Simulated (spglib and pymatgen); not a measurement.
Ca5(SiN3)2: one structure

```yaml
crystal:
  lattice:
    - [4.90487, -3.02007, 0.00000]
    - [4.90487, 3.02007, 0.00000]
    - [-2.26635, 0.00000, 12.52284]
  atoms:
    - { symbol: Ca, position: [0.67508, 0.19544, 0.50099] }
    - { symbol: Ca, position: [0.32492, 0.80456, 0.49901] }
    - { symbol: Ca, position: [0.80456, 0.32492, 0.99901] }
    - { symbol: Ca, position: [0.19544, 0.67508, 0.00099] }
    - { symbol: Ca, position: [0.38115, 0.61885, 0.75000] }
    - { symbol: Ca, position: [0.61885, 0.38115, 0.25000] }
    - { symbol: Ca, position: [0.93224, 0.76098, 0.28371] }
    - { symbol: Ca, position: [0.06776, 0.23902, 0.71629] }
    - { symbol: Ca, position: [0.23902, 0.06776, 0.21629] }
    - { symbol: Ca, position: [0.76098, 0.93224, 0.78371] }
    - { symbol: Si, position: [0.90709, 0.64643, 0.57589] }
    - { symbol: Si, position: [0.09291, 0.35357, 0.42411] }
    - { symbol: Si, position: [0.35357, 0.09291, 0.92411] }
    - { symbol: Si, position: [0.64643, 0.90709, 0.07589] }
    - { symbol: N, position: [0.39070, 0.30676, 0.85249] }
    - { symbol: N, position: [0.60930, 0.69324, 0.14751] }
    - { symbol: N, position: [0.69324, 0.60930, 0.64751] }
    - { symbol: N, position: [0.30676, 0.39070, 0.35249] }
    - { symbol: N, position: [0.89750, 0.98504, 0.12736] }
    - { symbol: N, position: [0.10250, 0.01496, 0.87264] }
    - { symbol: N, position: [0.01496, 0.10250, 0.37264] }
    - { symbol: N, position: [0.98504, 0.89750, 0.62736] }
    - { symbol: N, position: [0.34492, 0.20660, 0.06224] }
    - { symbol: N, position: [0.65508, 0.79340, 0.93776] }
    - { symbol: N, position: [0.79340, 0.65508, 0.43776] }
    - { symbol: N, position: [0.20660, 0.34492, 0.56224] }
```

### Question
Convert this structure to an XYZ file.

### Answer

```xyz
26
Lattice="4.9049 -3.0201 0.0000 4.9049 3.0201 0.0000 -2.2664 0.0000 12.5228" Properties=species:S:1:pos:R:3 pbc="T T T"
Ca     3.1344    -1.4485     6.2738
Ca     4.4090     1.4485     6.2490
Ca     3.2759    -1.4485    12.5104
Ca     4.2675     1.4485     0.0124
Ca     3.2051     0.7179     9.3921
Ca     4.3383    -0.7179     3.1307
Ca     7.6620    -0.5172     3.5529
Ca    -0.1186     0.5172     8.9700
Ca     1.0145    -0.5172     2.7086
Ca     6.5289     0.5172     9.8143
Si     6.3147    -0.7872     7.2118
Si     1.2287     0.7872     5.3111
Si     0.0956    -0.7872    11.5725
Si     7.4478     0.7872     0.9504
N      1.4889    -0.2535    10.6756
N      6.0545     0.2535     1.8472
N      4.9213    -0.2535     8.1087
N      2.6221     0.2535     4.4142
N      8.9450     0.2644     1.5949
N     -1.4016    -0.2644    10.9279
N     -0.2684     0.2644     4.6665
N      7.8118    -0.2644     7.8563
N      2.5641    -0.4177     0.7794
N      4.9793     0.4177    11.7434
N      6.1125    -0.4177     5.4820
N      1.4309     0.4177     7.0408
```

Structure: Materials Project mp-571333, relaxed with DFT. Analysis: spglib and pymatgen, 0.01 Å.
